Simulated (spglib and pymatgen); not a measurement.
Film: YRh, Pm-3m (No. 221), a = b = c = 3.4178 Å, α = β = γ = 90.00°.

Substrate: MgO, Fm-3m (No. 225), a = b = c = 4.1940 Å, α = β = γ = 90.00°; face (110).

### Question
Find a small coincidence cell for low-index faces of YRh on MgO (110), and its misfit.

### Answer
Several could match; the one computed here: lattice matching after Zur and McGill, cells up to 250 Å², about 3 % in length and 1 % in angle, strain as put on the film; geometry alone, chemistry at the interface ignored.

```csv
film face,film meshes,substrate meshes,area (Å²),side 1 (Å),side 2 (Å),angle (°),strain 1 (%),strain 2 (%)
(001),15,14,174.1,10.27,17.29,78.6,+0.2,-0.8
(110),3,4,49.8,5.93,8.39,90.0,+0.2,+0.2
(111),5,8,99.5,8.39,12.58,70.5,+0.2,-1.6
(211),6,14,174.1,12.93,14.53,68.0,+1.1,+0.2
```

MgO: The structure is the DFT-relaxed one (GGA, GGA+U or r2SCAN) of Materials Project entry mp-1265.

The structure is the DFT-relaxed one (GGA, GGA+U or r2SCAN) of Materials Project entry mp-191. (spglib and pymatgen; tolerance 0.01 Å.)
